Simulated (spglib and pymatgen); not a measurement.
BaLu2CuO5: one structure

```cif
data_Ba4Cu4Lu8O20
_chemical_formula_sum 'Ba4 Lu8 Cu4 O20'
_space_group_name_H-M_alt 'Pnma'
_space_group_IT_number 62
_space_group_name_Hall '-P 2ac 2n'
_cell_length_a 12.05656
_cell_length_b 5.62017
_cell_length_c 7.09311
_cell_angle_alpha 90.000
_cell_angle_beta 90.000
_cell_angle_gamma 90.000
loop_
_atom_site_label
_atom_site_type_symbol
_atom_site_symmetry_multiplicity
_atom_site_Wyckoff_symbol
_atom_site_fract_x
_atom_site_fract_y
_atom_site_fract_z
_atom_site_occupancy
Ba1 Ba 4 c 0.09633 0.75000 0.07059 1
Lu1 Lu 4 c 0.28687 0.25000 0.11490 1
Lu2 Lu 4 c 0.07383 0.25000 0.39807 1
Cu1 Cu 4 c 0.16060 0.25000 0.78271 1
O1 O 8 d 0.06810 0.00226 0.65842 1
O2 O 8 d 0.22803 0.50132 0.36043 1
O3 O 4 c 0.10185 0.25000 0.09010 1
```

### Question
With the formal charges Ba +2, Lu +3, Cu +2, O -2, give the electrostatic site potentials and the Ewald energy per formula unit.

### Answer
Ewald energy -244.60 eV per BaLu2CuO5 (-23601 kJ/mol). Potentials: Ba (4c) -18.01 V, Lu (4c at 0.287, 0.250, 0.115) -30.99 V, Lu (4c at 0.074, 0.250, 0.398) -32.00 V, Cu (4c) -24.47 V, O (8d at 0.068, 0.002, 0.658) 21.62 V, O (8d at 0.228, 0.501, 0.360) 21.88 V, O (4c) 20.63 V (zero of potential: the cell average). This is the point-charge term alone, without repulsion, polarisation or covalency.

Coordinates from mp-505268 of the Materials Project (computed, not measured). Worked out with spglib and pymatgen to 0.01 Å.
